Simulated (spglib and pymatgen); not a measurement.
Space group C2/m (No. 12); a = 5.7575 Å, b = 9.9745 Å, c = 12.8005 Å, α = 90.00°, β = 98.62°, γ = 90.00°

```json
[
 {"atom": "Ta", "site": "4i", "symmetry": "m", "x": "0.0837", "y": "0.0000", "z": "0.2499"},
 {"atom": "Ta", "site": "8j", "symmetry": "1", "x": "0.0831", "y": "0.3332", "z": "0.2477"},
 {"atom": "Ta", "site": "2a", "symmetry": "2/m", "x": "0.0000", "y": "0.0000", "z": "0.0000"},
 {"atom": "S", "site": "4i", "symmetry": "m", "x": "0.2085", "y": "0.5000", "z": "0.1220"},
 {"atom": "S", "site": "8j", "symmetry": "1", "x": "0.2075", "y": "0.1662", "z": "0.1219"},
 {"atom": "S", "site": "4i", "symmetry": "m", "x": "0.2114", "y": "0.0000", "z": "0.6297"},
 {"atom": "S", "site": "8j", "symmetry": "1", "x": "0.2915", "y": "0.1676", "z": "0.3703"}
]
```

### Question
List all atoms of the conventional cell.

### Answer
38 atoms, in fractional coordinates:

| atom | x | y | z |
|---|---|---|---|
| Ta | 0.0837 | 0.0000 | 0.2500 |
| Ta | 0.4163 | 0.5000 | 0.7500 |
| Ta | 0.5837 | 0.5000 | 0.2500 |
| Ta | 0.9163 | 0.0000 | 0.7500 |
| Ta | 0.0831 | 0.3332 | 0.2477 |
| Ta | 0.0831 | 0.6668 | 0.2477 |
| Ta | 0.4169 | 0.1668 | 0.7523 |
| Ta | 0.4169 | 0.8332 | 0.7523 |
| Ta | 0.5831 | 0.1668 | 0.2477 |
| Ta | 0.5831 | 0.8332 | 0.2477 |
| Ta | 0.9169 | 0.3332 | 0.7523 |
| Ta | 0.9169 | 0.6668 | 0.7523 |
| Ta | 0.0000 | 0.0000 | 0.0000 |
| Ta | 0.5000 | 0.5000 | 0.0000 |
| S | 0.2085 | 0.5000 | 0.1220 |
| S | 0.2915 | 0.0000 | 0.8780 |
| S | 0.7085 | 0.0000 | 0.1220 |
| S | 0.7915 | 0.5000 | 0.8780 |
| S | 0.2075 | 0.1662 | 0.1219 |
| S | 0.2075 | 0.8338 | 0.1219 |
| S | 0.2925 | 0.3338 | 0.8781 |
| S | 0.2925 | 0.6662 | 0.8781 |
| S | 0.7075 | 0.3338 | 0.1219 |
| S | 0.7075 | 0.6662 | 0.1219 |
| S | 0.7925 | 0.1662 | 0.8781 |
| S | 0.7925 | 0.8338 | 0.8781 |
| S | 0.2114 | 0.0000 | 0.6297 |
| S | 0.2886 | 0.5000 | 0.3703 |
| S | 0.7114 | 0.5000 | 0.6297 |
| S | 0.7886 | 0.0000 | 0.3703 |
| S | 0.2085 | 0.3324 | 0.6297 |
| S | 0.2085 | 0.6676 | 0.6297 |
| S | 0.2915 | 0.1676 | 0.3703 |
| S | 0.2915 | 0.8324 | 0.3703 |
| S | 0.7085 | 0.1676 | 0.6297 |
| S | 0.7085 | 0.8324 | 0.6297 |
| S | 0.7915 | 0.3324 | 0.3703 |
| S | 0.7915 | 0.6676 | 0.3703 |

The structure is the DFT-relaxed one (GGA, GGA+U or r2SCAN) of Materials Project entry mp-1218055. (spglib and pymatgen; tolerance 0.01 Å.)
